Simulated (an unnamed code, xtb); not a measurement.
Bond length: GFN2-xTB against PBE0 for 7 species with Al–H bonds (Å; each level at its own relaxed geometries; xtb for GFN2-xTB; the unnamed code for the rest; where no basis is named, def2-TZVP; DFT functionals carry a dispersion term only where D3 is named).

```csv
species,quantity,GFN2-xTB
"Al2(mu-Cl)2H4, singlet",mean Al–H bond,1.540
"C3H5Al (SMILES [AlH2][C]1=CC1), singlet",mean Al–H bond,1.550
"Al2H2O2, [O]1[AlH][O][AlH]1 (D2h), singlet",mean Al–H bond,1.484
"Al2(mu-Me)2H4, singlet",mean Al–H bond,1.552
"Al2(mu-H)2F4, singlet",mean Al–H bond,1.756
"Al2(mu-OMe)2H4, singlet",mean Al–H bond,1.543
"C2H8AlN (SMILES C[N](C)[AlH2]), singlet",mean Al–H bond,1.541
```

Q: Predict the sign and size of the difference between GFN2-xTB and PBE0 for these rows.

A: Over these rows GFN2-xTB lies above PBE0 in 1 and below it in 6. Mean signed difference -0.035 Å (median -0.035), mean absolute 0.042 Å. Range: -0.082 (Al2H2O2, [O]1[AlH][O][AlH]1 (D2h), singlet) to +0.026 (Al2(mu-H)2F4, singlet); nearest: Al2(mu-H)2F4, singlet.

```json
[
 {"species": "Al2H2O2, [O]1[AlH][O][AlH]1 (D2h), singlet", "quantity": "mean Al–H bond", "GFN2-xTB": "1.484", "PBE": "1.576", "PBE0": "1.566", "GFN2-xTB − PBE0": "-0.082"},
 {"species": "Al2(mu-OMe)2H4, singlet", "quantity": "mean Al–H bond", "GFN2-xTB": "1.543", "PBE": "1.598", "PBE0": "1.589", "GFN2-xTB − PBE0": "-0.045"},
 {"species": "C2H8AlN (SMILES C[N](C)[AlH2]), singlet", "quantity": "mean Al–H bond", "GFN2-xTB": "1.541", "PBE": "1.594", "PBE0": "1.584", "GFN2-xTB − PBE0": "-0.043"},
 {"species": "C3H5Al (SMILES [AlH2][C]1=CC1), singlet", "quantity": "mean Al–H bond", "GFN2-xTB": "1.550", "PBE": "1.594", "PBE0": "1.584", "GFN2-xTB − PBE0": "-0.035"},
 {"species": "Al2(mu-Cl)2H4, singlet", "quantity": "mean Al–H bond", "GFN2-xTB": "1.540", "PBE": "1.583", "PBE0": "1.573", "GFN2-xTB − PBE0": "-0.033"},
 {"species": "Al2(mu-Me)2H4, singlet", "quantity": "mean Al–H bond", "GFN2-xTB": "1.552", "PBE": "1.593", "PBE0": "1.584", "GFN2-xTB − PBE0": "-0.032"},
 {"species": "Al2(mu-H)2F4, singlet", "quantity": "mean Al–H bond", "GFN2-xTB": "1.756", "PBE": "1.742", "PBE0": "1.730", "GFN2-xTB − PBE0": "+0.026"}
]
```

PBE0 is itself an approximate functional, so these are differences between two approximations. How the rows were picked: each rests on the lowest structure that PBE0 found for a species, here main-group singlets alone whose bonds of this kind lie within 0.06 Å of each other, and only if it has the bonds drawn (isomer and cluster sets apart). 15 such values of this class stand on points that pass the checks (modes over 15 cm⁻¹, clear bonding, no singlet with degenerate open orbitals and, where defined, T1 under 0.022 for singlets or 0.03 for open shells and <S²> within 0.1 of the pure value); species with a large T1 in CCSD(T) are not taken. For 7 of them GFN2-xTB reaches like points (same bonds, angles within 12°, torsions within 30°, angle sums at three-coordinate atoms within 8°) that pass too; the other 8 are left out, so the spread may be understated. All of them are shown. Differences are taken before rounding.

C3H5Al (SMILES [AlH2][C]1=CC1), singlet: The multiplicity was held at 1; other spin states were not compared, and one may lie lower.
